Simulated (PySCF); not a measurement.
Gas-phase reaction: SiCl2F2 + 4 F ⇌ SiF4 + 2 ClF

Method: PySCF energies plus ideal-gas RRHO corrections (1 bar). † marks an energy on the PBE0/def2-TZVP geometry and frequencies; other levels use their own. CCSD(T) freezes the core. Open shells (unrestricted): F (multiplicity 2, electronic degeneracy 6); the rest are closed-shell singlets. Spin-orbit splitting is ignored; it lowers the true energy and changes the entropy of F. CCSD(T) isn't extrapolated to the basis-set limit; its ΔH°(298 K) is -735.8 kJ in def2-SVP and -856.5 kJ in def2-TZVPP. The harmonic model lacks anharmonicity and excited electronic states, which grow with temperature; levels with a mode under 35 cm⁻¹ are left out.

| level | ΔE electronic, kJ | ΔH°(298 K), kJ | ΔS°(298 K), J/K | ΔG°(2500 K), kJ |
|---|---|---|---|---|
| BLYP/def2-TZVP† | -968 | -960 | -246 | -291 |
| CCSD(T)/def2-SVP† | -744 | -736 | -246 | -67 |
| CCSD(T)/def2-TZVPP† | -864 | -856 | -246 | -188 |
| PBE/def2-SVP | -941 | -934 | -244 | -273 |
| PBE0/def2-QZVP† | -876 | -868 | -246 | -200 |
| PBE0/def2-TZVP | -864 | -856 | -246 | -187 |
| r2SCAN/def2-TZVP† | -887 | -879 | -246 | -211 |
ΔH° is lowest at BLYP/def2-TZVP† and highest at CCSD(T)/def2-SVP†. No reference value is set beside these.
